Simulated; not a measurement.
# 31P NMR of paramagnetic Na2ZrNiP4O14

Aim: the shifts that the unpaired electrons of Ni give to the NMR lines of 31P, 23Na and 17O in Na2ZrNiP4O14 at 330 K.

Main program and level: unnamed code; DFT, r2SCAN, plane-wave PAW, default files (PAW set soft_2), collinear spin, scalar-relativistic.

**1. The structure**

The cell holds 22 atoms: 1 Zr, 1 Ni, 4 P, 2 Na and 14 O. Cell: a = 6.591 Å, b = 6.612 Å, c = 7.014 Å, α = 65.9°, β = 85.5°, γ = 81.9°.

The cell is a computed entry of the Materials Project; it need not be the form that is stable at ambient conditions. The atoms were relaxed beforehand at this level of theory at fixed cell, with all moments parallel.

**2. The ferromagnetic state**

With all Ni moments parallel, the spin density at each nucleus is that of the fully magnetised paramagnet.

File input.yaml:

```yaml
crystal:
  lattice:
    - [6.591236, 0.0, 0.0]
    - [0.937226, 6.545317, 0.0]
    - [0.552796, 2.808932, 6.403103]
  atoms:
    - { symbol: Zr, position: [0.0096103927, 0.9742142773, 0.004797428] }
    - { symbol: Ni, position: [0.6986246448, 0.791265771, 0.4528625836], spin: 2.0 }
    - { symbol: P, position: [0.7312944231, 0.2437739506, 0.5631561654] }
    - { symbol: P, position: [0.4944144646, 0.1185139492, 0.9751736181] }
    - { symbol: P, position: [0.970050955, 0.5419503041, 0.8565454063] }
    - { symbol: P, position: [0.2226498945, 0.6795810257, 0.4543237452] }
    - { symbol: Na, position: [0.5455808788, 0.5720227952, 0.0971911262] }
    - { symbol: Na, position: [0.2707342184, 0.1808895318, 0.3956897806] }
    - { symbol: O, position: [0.6696862488, 0.1075810146, 0.4545996474] }
    - { symbol: O, position: [0.4238699214, 0.2819586057, 0.0671009395] }
    - { symbol: O, position: [0.9276959322, 0.1313078508, 0.6938029686] }
    - { symbol: O, position: [0.9711485688, 0.2957785901, 0.0049643224] }
    - { symbol: O, position: [0.3252996444, 0.9775503516, 0.9733034142] }
    - { symbol: O, position: [0.6857849145, 0.9522234361, 0.0822553312] }
    - { symbol: O, position: [0.5548700749, 0.2462247925, 0.7366054165] }
    - { symbol: O, position: [0.0270584901, 0.8393338742, 0.3410407087] }
    - { symbol: O, position: [0.140531449, 0.5373537551, 0.6858681723] }
    - { symbol: O, position: [0.7642360446, 0.6439319245, 0.7584593405] }
    - { symbol: O, position: [0.2954765536, 0.5214028996, 0.3558114296] }
    - { symbol: O, position: [0.3813906458, 0.8150874282, 0.4735521832] }
    - { symbol: O, position: [0.7446268534, 0.4862443581, 0.422234245] }
    - { symbol: O, position: [0.0378637866, 0.675407514, 0.9701620276] }
magnetization:
  spin_polarized: true
kpoints:
  mp_grid: { grid: [3, 4, 3] }
scf:
  lower_state_search: "off"
  occupations: { method: fermi_dirac, width: 0.02 }
hamiltonian:
  xc: r2scan
output:
  efg:
    contact_densities: true
    quadrupole_moments_barn: { Zr: -0.176, Ni: 0.162, Na: 0.104, O: -0.02558 }
  forces: false
  write_density: true
  write_potential: true
  elf: true
  volumetric_format: npy
```

The run is started by

```bash
> dft run input.yaml --threads 8 --pin off --max-ram 16384MiB --backend cpu --events-out ev --progress --plain --runs-dir out
```

Numbers of over 12 decimals in the logs are rounded to 6 here.

Output:

```text
[a pick of lines, long numbers rounded; other set-up, energy and force rows are left out]
Functional definition: r2SCAN
Crystal: 22 atoms, lattice volume = 276.241 Å³
Basis set: ecut = 500 eV, 7003 PW (Γ), exchange–correlation on 200×200×216 points (64 copies of the dense FFT grid, shifted against one another)
Symmetry: 1 space group operations
Magnetic group: BNS 1.1 (UNI 1), of the structure as read, at distance tolerance 6.5e-5 Å
k-points: 19 of 36 (time reversal used)
Functional: x = r2scan, c = r2scan; τ floored in thin density (d = 2e-4 eV/Å³)
SCF iter   1: F=-23944.738565 eV  HF=-24053.030414 eV  |F-HF|=1.08e2  |Δ(HF+E_count)|=         —  Δρ=1.55e-1 (↑6.24e-2 ↓1.55e-1)  dr2=1.23e2  dr2_τ=7.50e-1  dr2_m=7.64e0  M=0.120 μB ∫|m|=0.200 μB  β_m=0.30  ethr=3.10e-3  ⟨swp⟩=6.9  Hψ=16944  notcnv=0  defer=155
preconditioner: auto → Kerker (q_TF=auto, 2.470 Å⁻¹)  [metal: Δε(μ)=0.001 eV  Ē_g=16.437 eV  σ=0.020 eV  W_gap=0.01  n_scr=68 (ndim 8)  ℏωp=24.5 eV  f_vac=0.042  D(μ)=30.87/eV (n_scr^D=416)]
SCF iter   2: F=-24025.152029 eV  HF=-24035.407680 eV  |F-HF|=1.03e1  |Δ(HF+E_count)|=    1.76e1  Δρ=4.33e-2 (↑3.84e-2 ↓4.33e-2)  dr2=1.77e1  dr2_τ=2.52e-1  dr2_m=4.81e-1  M=2.000 μB ∫|m|=2.018 μB  β_m=0.30  ethr=3.10e-3  ⟨swp⟩=3.1  Hψ=8415  notcnv=0  defer=601  κ⁻¹=1.0e0(r=1)
preconditioner: auto → Resta (q_TF=auto, 2.470 Å⁻¹)  ε∞=3.3  [insulator: Δε(μ)=0.593 eV  Ē_g=15.974 eV  σ=0.020 eV  W_gap=1.00  n_scr=68 (ndim 8)  ℏωp=24.5 eV  f_vac=0.046  D(μ)=0.00/eV (n_scr^D=0)  ε∞_Penn≈3.3]
SCF iter   3: F=-24029.827543 eV  HF=-24033.177889 eV  |F-HF|=3.35e0  |Δ(HF+E_count)|=    2.23e0  Δρ=2.94e-2 (↑2.29e-2 ↓2.94e-2)  dr2=7.62e0  dr2_τ=7.64e-2  dr2_m=2.86e-1  M=2.000 μB ∫|m|=2.035 μB  β_m=1.20  ethr=3.10e-3  ⟨swp⟩=2.7  Hψ=7611  notcnv=0  defer=651
SCF iter   4: F=-24031.737743 eV  HF=-24032.507577 eV  |F-HF|=7.70e-1  |Δ(HF+E_count)|=   6.70e-1  Δρ=1.91e-2 (↑1.79e-2 ↓1.91e-2)  dr2=3.48e0  dr2_τ=3.22e-2  dr2_m=6.67e-2  M=2.000 μB ∫|m|=2.118 μB  β_m=1.20  ethr=3.10e-3  ⟨swp⟩=2.4  Hψ=7069  notcnv=0  defer=663  κ⁻¹=1.0e0(r=1)
SCF iter   5: F=-24032.673310 eV  HF=-24032.659410 eV  |F-HF|=1.39e-2  |Δ(HF+E_count)|=   1.52e-1  Δρ=1.11e-2 (↑1.11e-2 ↓1.05e-2)  dr2=9.76e-1  dr2_τ=1.18e-2  dr2_m=4.75e-2  M=2.000 μB ∫|m|=2.099 μB  β_m=1.20  ethr=2.29e-3  ⟨swp⟩=3.1  Hψ=6944  notcnv=0  defer=671  κ⁻¹=3.8e-1(r=2)
SCF iter   6: F=-24032.866808 eV  HF=-24032.885751 eV  |F-HF|=1.89e-2  |Δ(HF+E_count)|=   2.26e-1  Δρ=4.91e-3 (↑4.91e-3 ↓4.85e-3)  dr2=2.28e-1  dr2_τ=2.77e-3  dr2_m=2.15e-4  M=2.000 μB ∫|m|=2.083 μB  β_m=1.20  ethr=6.42e-4  ⟨swp⟩=3.7  Hψ=6508  notcnv=0  defer=671  κ⁻¹=3.5e-2(r=3)
SCF iter   7: F=-24032.883667 eV  HF=-24032.906869 eV  |F-HF|=2.32e-2  |Δ(HF+E_count)|=   2.11e-2  Δρ=2.97e-3 (↑1.84e-3 ↓2.97e-3)  dr2=6.61e-2  dr2_τ=5.22e-4  dr2_m=2.27e-3  M=2.000 μB ∫|m|=2.073 μB  β_m=1.20  ethr=1.50e-4  ⟨swp⟩=3.3  Hψ=7379  notcnv=0  defer=671  κ⁻¹=8.8e-3(r=4)
SCF iter   8: F=-24032.896038 eV  HF=-24032.896665 eV  |F-HF|=6.26e-4  |Δ(HF+E_count)|=   1.02e-2  Δρ=1.44e-3 (↑1.10e-3 ↓1.44e-3)  dr2=1.45e-2  dr2_τ=2.45e-4  dr2_m=5.37e-4  M=2.000 μB ∫|m|=2.070 μB  β_m=1.20  ethr=4.35e-5  ⟨swp⟩=3.4  Hψ=5952  notcnv=0  defer=670  κ⁻¹=2.7e-3(r=5)
SCF iter   9: F=-24032.900716 eV  HF=-24032.897628 eV  |F-HF|=3.09e-3  |Δ(HF+E_count)|=   9.63e-4  Δρ=8.00e-4 (↑6.58e-4 ↓8.00e-4)  dr2=2.88e-3  dr2_τ=7.45e-5  dr2_m=1.06e-4  M=2.000 μB ∫|m|=2.072 μB  β_m=1.20  ethr=9.53e-6  ⟨swp⟩=3.2  Hψ=5691  notcnv=0  defer=670  κ⁻¹=2.6e-4(r=6)
SCF iter  10: F=-24032.901222 eV  HF=-24032.900479 eV  |F-HF|=7.43e-4  |Δ(HF+E_count)|=   2.85e-3  Δρ=4.46e-4 (↑3.72e-4 ↓4.46e-4)  dr2=1.14e-3  dr2_τ=2.17e-5  dr2_m=1.03e-5  M=2.000 μB ∫|m|=2.073 μB  β_m=1.20  ethr=1.90e-6  ⟨swp⟩=2.6  Hψ=6899  notcnv=0  defer=670  κ⁻¹=9.6e-5(r=7)
SCF iter  11: F=-24032.901371 eV  HF=-24032.901439 eV  |F-HF|=6.79e-5  |Δ(HF+E_count)|=   9.60e-4  Δρ=1.32e-4 (↑1.32e-4 ↓1.32e-4)  dr2=1.89e-4  dr2_τ=1.85e-6  dr2_m=4.00e-7  M=2.000 μB ∫|m|=2.074 μB  β_m=1.20  ethr=7.51e-7  ⟨swp⟩=2.2  Hψ=6244  notcnv=0  defer=670  κ⁻¹=1.5e-5(r=8)
SCF iter  12: F=-24032.901415 eV  HF=-24032.901418 eV  |F-HF|=2.95e-6  |Δ(HF+E_count)|=   2.08e-5  Δρ=6.81e-5 (↑5.98e-5 ↓6.81e-5)  dr2=4.20e-5  dr2_τ=5.12e-7  dr2_m=6.02e-7  M=2.000 μB ∫|m|=2.074 μB  β_m=1.20  ethr=1.24e-7  ⟨swp⟩=2.3  Hψ=6232  notcnv=0  defer=670  κ⁻¹=7.9e-6(r=8)
SCF iter  13: F=-24032.901659 eV  HF=-24032.901647 eV  |F-HF|=1.20e-5  |Δ(HF+E_count)|=   2.29e-4  Δρ=3.72e-5 (↑2.69e-5 ↓3.72e-5)  dr2=5.60e-6  dr2_τ=9.26e-8  dr2_m=1.98e-7  M=2.000 μB ∫|m|=2.074 μB  β_m=1.20  ethr=2.76e-8  ⟨swp⟩=2.8  Hψ=6290  notcnv=0  defer=670  κ⁻¹=8.0e-6(r=8)
SCF iter  14: F=-24032.901661 eV  HF=-24032.901656 eV  |F-HF|=4.45e-6  |Δ(HF+E_count)|=   9.23e-6  Δρ=2.44e-5 (↑2.07e-5 ↓2.44e-5)  dr2=2.99e-6  dr2_τ=3.08e-8  dr2_m=1.99e-8  M=2.000 μB ∫|m|=2.074 μB  β_m=1.20  ethr=3.68e-9  ⟨swp⟩=2.4  Hψ=6073  notcnv=0  defer=670  κ⁻¹=3.6e-6(r=8)
SCF iter  15: F=-24032.901661 eV  HF=-24032.901660 eV  |F-HF|=1.27e-6  |Δ(HF+E_count)|=   3.82e-6  Δρ=1.22e-5 (↑1.05e-5 ↓1.22e-5)  dr2=8.10e-7  dr2_τ=1.19e-8  dr2_m=7.86e-9  M=2.000 μB ∫|m|=2.074 μB  β_m=1.20  ethr=1.97e-9  ⟨swp⟩=2.0  Hψ=6060  notcnv=0  defer=670  κ⁻¹=5.2e-6(r=8)
[...]
atom   4  P  V_zz =    -5.398252   η = 0.7943   by run symmetry: allowed
            electrostatic potential = -1487.814815 V   contact ρ = 15982.078437 e/Å³   contact ρ_s (e/Å³): all electrons -0.002432, valence -0.002567
  atom   5  P  V_zz =    +4.742928   η = 0.3866   by run symmetry: allowed
            electrostatic potential = -1487.671562 V   contact ρ = 15981.729335 e/Å³   contact ρ_s (e/Å³): all electrons +0.076470, valence +0.072389
  atom   6  P  V_zz =    +6.121620   η = 0.8830   by run symmetry: allowed
            electrostatic potential = -1488.139984 V   contact ρ = 15982.294991 e/Å³   contact ρ_s (e/Å³): all electrons +0.079456, valence +0.075407
  atom   7  Na V_zz =    +1.136557   η = 0.3147   by run symmetry: allowed   C_q = +2.8581 MHz
            electrostatic potential = -979.717388 V   contact ρ = 5892.292377 e/Å³   contact ρ_s (e/Å³): all electrons +0.001436, valence +0.001391
  atom   8  Na V_zz =    -2.145672   η = 0.5837   by run symmetry: allowed   C_q = -5.3957 MHz
            electrostatic potential = -979.893225 V   contact ρ = 5892.464551 e/Å³   contact ρ_s (e/Å³): all electrons -0.001558, valence -0.001445
  atom   9  O  V_zz =   +10.201566   η = 0.1104   by run symmetry: allowed   C_q = -6.3099 MHz
            electrostatic potential = -620.954541 V   contact ρ = 2151.051122 e/Å³   contact ρ_s (e/Å³): all electrons +0.590313, valence +0.629895
  atom  10  O  V_zz =    +7.911548   η = 0.1609   by run symmetry: allowed   C_q = -4.8935 MHz
            electrostatic potential = -621.361579 V   contact ρ = 2151.850457 e/Å³   contact ρ_s (e/Å³): all electrons -0.001676, valence -0.002238
  atom  11  O  V_zz =    +9.072796   η = 0.4171   by run symmetry: allowed   C_q = -5.6117 MHz
            electrostatic potential = -620.144071 V   contact ρ = 2150.881576 e/Å³   contact ρ_s (e/Å³): all electrons -0.001901, valence -0.001405
  atom  12  O  V_zz =    +9.339808   η = 0.1226   by run symmetry: allowed   C_q = -5.7769 MHz
            electrostatic potential = -620.223189 V   contact ρ = 2150.846984 e/Å³   contact ρ_s (e/Å³): all electrons +0.017036, valence +0.021875
  atom  13  O  V_zz =    +8.969948   η = 0.0383   by run symmetry: allowed   C_q = -5.5481 MHz
            electrostatic potential = -619.917004 V   contact ρ = 2150.824143 e/Å³   contact ρ_s (e/Å³): all electrons -0.000412, valence +0.000478
  atom  14  O  V_zz =    +8.845227   η = 0.3909   by run symmetry: allowed   C_q = -5.4710 MHz
            electrostatic potential = -619.755541 V   contact ρ = 2150.949056 e/Å³   contact ρ_s (e/Å³): all electrons +0.264709, valence +0.295519
  atom  15  O  V_zz =   +14.217948   η = 0.2878   by run symmetry: allowed   C_q = -8.7941 MHz
            electrostatic potential = -619.337592 V   contact ρ = 2149.372219 e/Å³   contact ρ_s (e/Å³): all electrons +0.002977, valence +0.006715
  atom  16  O  V_zz =    +8.837401   η = 0.5239   by run symmetry: allowed   C_q = -5.4661 MHz
            electrostatic potential = -619.897864 V   contact ρ = 2151.083376 e/Å³   contact ρ_s (e/Å³): all electrons +0.381835, valence +0.423635
  atom  17  O  V_zz =   +14.264752   η = 0.2873   by run symmetry: allowed   C_q = -8.8231 MHz
            electrostatic potential = -619.210922 V   contact ρ = 2149.180835 e/Å³   contact ρ_s (e/Å³): all electrons -0.004457, valence -0.003829
  atom  18  O  V_zz =    +9.044875   η = 0.6487   by run symmetry: allowed   C_q = -5.5945 MHz
            electrostatic potential = -620.618005 V   contact ρ = 2151.346324 e/Å³   contact ρ_s (e/Å³): all electrons +0.638687, valence +0.684451
  atom  19  O  V_zz =    +7.908305   η = 0.2950   by run symmetry: allowed   C_q = -4.8915 MHz
            electrostatic potential = -621.498151 V   contact ρ = 2151.549941 e/Å³   contact ρ_s (e/Å³): all electrons -0.001214, valence +0.000590
  atom  20  O  V_zz =    +9.562076   η = 0.2094   by run symmetry: allowed   C_q = -5.9144 MHz
            electrostatic potential = -620.723221 V   contact ρ = 2151.020584 e/Å³   contact ρ_s (e/Å³): all electrons +0.558584, valence +0.604207
  atom  21  O  V_zz =   +10.159137   η = 0.2462   by run symmetry: allowed   C_q = -6.2836 MHz
            electrostatic potential = -620.871971 V   contact ρ = 2151.129809 e/Å³   contact ρ_s (e/Å³): all electrons +0.528551, valence +0.576821
  atom  22  O  V_zz =    +9.262571   η = 0.1632   by run symmetry: allowed   C_q = -5.7291 MHz
            electrostatic potential = -620.164923 V   contact ρ = 2150.820292 e/Å³   contact ρ_s (e/Å³): all electrons +0.010619, valence +0.015392
--- Band table (eV; the first three rows and the last of 38) ---
  k-point 0 ↑: bands = ["-103.2507", "-62.1972", "-62.1331", "-62.0747", "-46.7990", "-46.6729", "-45.9106", "-23.3873", "-23.3656", "-23.3467", "-18.3395", "-18.1382", "-17.2722", "-17.2549", "-17.2305", "-17.1415", "-17.1159", "-17.1071", "-16.8410", "-16.7752", "-15.8026", "-15.5769", "-15.0104", "-14.9190", "-14.9023", "-14.8240", "-14.6571", "-14.5695", "-14.4117", "-14.2946", "-6.3383", "-6.1387", "-3.9683", "- [...]
  k-point 1 ↑: bands = ["-103.2507", "-62.1972", "-62.1331", "-62.0747", "-46.7990", "-46.6729", "-45.9106", "-23.3872", "-23.3659", "-23.3467", "-18.3098", "-18.1529", "-17.2584", "-17.2487", "-17.2190", "-17.1384", "-17.1185", "-17.1033", "-16.9067", "-16.8131", "-15.7413", "-15.5911", "-15.0138", "-14.9391", "-14.8580", "-14.8236", "-14.6671", "-14.5697", "-14.4094", "-14.2931", "-6.3663", "-6.1922", "-3.8219", "- [...]
  k-point 2 ↑: bands = ["-103.2507", "-62.1972", "-62.1331", "-62.0747", "-46.7990", "-46.6729", "-45.9106", "-23.3883", "-23.3662", "-23.3493", "-18.3051", "-18.1531", "-17.2803", "-17.2571", "-17.2348", "-17.1419", "-17.1164", "-17.1138", "-16.7853", "-16.7528", "-15.7727", "-15.5714", "-15.0670", "-15.0086", "-14.8844", "-14.8089", "-14.6597", "-14.5767", "-14.4187", "-14.3234", "-6.2944", "-6.1470", "-3.8146", "- [...]
  k-point 18 ↓: bands = ["-99.9884", "-59.0604", "-59.0484", "-58.9739", "-46.7989", "-46.6729", "-45.9094", "-23.3914", "-23.3644", "-23.3495", "-18.2620", "-18.1208", "-17.2697", "-17.2582", "-17.2135", "-17.1387", "-17.1264", "-17.1113", "-16.7914", "-16.6833", "-15.6751", "-15.5459", "-15.2519", "-15.0536", "-14.8545", "-14.7589", "-14.6153", "-14.5154", "-14.3406", "-14.2954", "-6.3019", "-6.0877", "-3.5820", "- [...]
[key lines of the parts left out:]
SCF converged after 17 iterations
Magnetization: 2.0000 μB (77.0000 up, 75.0000 down)
Free energy (F): -24032.901662 eV
Fermi energy:    5.980698 eV
```

Run time: 78 s. Hardware: 8 threads of Intel Xeon Platinum 8259CL at 2.50GHz (Skylake/Cascade Lake), shared host; peak memory 2.7 GiB; 8.9 min of CPU time.

The cell holds 2.00 μB on 1 Ni, so S = 1.00. The contact field is B = (2μ₀/3) μB ρ_s, 7.769 T for 1 e/Å³, and A_iso = γB/(2πS) sums over all ions. The valence part leaves out the polarisation of the shells that the files keep in the core (H has none; for Li and Na most or all inner electrons count as valence):

| site | atom | atoms in cell | links to Ni | field (T) | valence part (T) | A_iso (MHz) |
| --- | --- | --- | --- | --- | --- | --- |
| P(1) | 3 | 1 | 2 Ni through links of 137 to 145° (2) | 1.52 | 1.46 | 26.3 |
| P(2) | 4 | 1 | 1 Ni through links of 119° (1) | -0.0189 | -0.0199 | -0.326 |
| P(3) | 5 | 1 | 1 Ni through links of 128° (1) | 0.594 | 0.562 | 10.2 |
| P(4) | 6 | 1 | 2 Ni through links of 125° (1) and 135° (1) | 0.617 | 0.586 | 10.6 |
| Na(1) | 7 | 1 | 2 Ni through links of 89° (1), 102° (1) and 133° (1) | 0.0112 | 0.0108 | 0.126 |
| Na(2) | 8 | 1 | 1 Ni through links of 94° (1) and 106° (1) | -0.0121 | -0.0112 | -0.136 |
| O(1) | 9 | 1 | bonded to 1 Ni at 2.08 Å | 4.59 | 4.89 | -26.5 |
| O(2) | 10 | 1 | no Ni within 3.2 Å | -0.0130 | -0.0174 | 0.0752 |
| O(3) | 11 | 1 | no Ni within 3.2 Å | -0.0148 | -0.0109 | 0.0853 |
| O(4) | 12 | 1 | no Ni within 3.2 Å | 0.132 | 0.170 | -0.764 |
| O(5) | 13 | 1 | no Ni within 3.2 Å | -0.00320 | 0.00371 | 0.0185 |
| O(6) | 14 | 1 | bonded to 1 Ni at 2.38 Å | 2.06 | 2.30 | -11.9 |
| O(7) | 15 | 1 | no Ni within 3.2 Å | 0.0231 | 0.0522 | -0.134 |
| O(8) | 16 | 1 | bonded to 1 Ni at 2.26 Å | 2.97 | 3.29 | -17.1 |
| O(9) | 17 | 1 | no Ni within 3.2 Å | -0.0346 | -0.0297 | 0.200 |
| O(10) | 18 | 1 | bonded to 1 Ni at 2.01 Å | 4.96 | 5.32 | -28.7 |
| O(11) | 19 | 1 | no Ni within 3.2 Å | -0.00943 | 0.00458 | 0.0545 |
| O(12) | 20 | 1 | bonded to 1 Ni at 2.07 Å | 4.34 | 4.69 | -25.1 |
| O(13) | 21 | 1 | bonded to 1 Ni at 2.09 Å | 4.11 | 4.48 | -23.7 |
| O(14) | 22 | 1 | no Ni within 3.2 Å | 0.0825 | 0.120 | -0.476 |
| Zr | 1 | 1 | 1 Ni through links of 100 to 104° (2) | -0.109 | -0.0986 | 0.433 |

Spin density in the ab plane at fractional z = 0.453, with atoms of Ni and P and O within 0.2 Å of it.

Ten even steps from '_' (0.0 e/Å³) to '@' (4.7 e/Å³), each cell a mean:
```
____________________________________
________________________..__________
________________________++::________
______________________::@@##..______
________________________==--________
____________________________________
____________________________________
____________________________________
____________________________________
____________________________________
____________________________________
____________________________________
____________________________________
____________________________________
____________________________________
____________________________________
____________________________________
____________________________________
```
Columns run along a (6.6 Å), rows up along b (6.6 Å). Atoms in or near the plane, at fractional coordinates: Ni at (0.70, 0.79), P at (0.22, 0.68), O at (0.67, 0.11), O at (0.38, 0.82), O at (0.74, 0.49).

No flip was run. Θ = 0 is used.

(Continued in part 2 of 2.)

[Logs are printed without paths, hosts, clocks, repeated set-up lines and the standing remarks that a program may print on its own settings, such as how far it seeks lower states.]

[Hosts, paths, dates, database ids (printed as entryN), source tags and the programs' standing remarks are cut or masked in the printed files.]
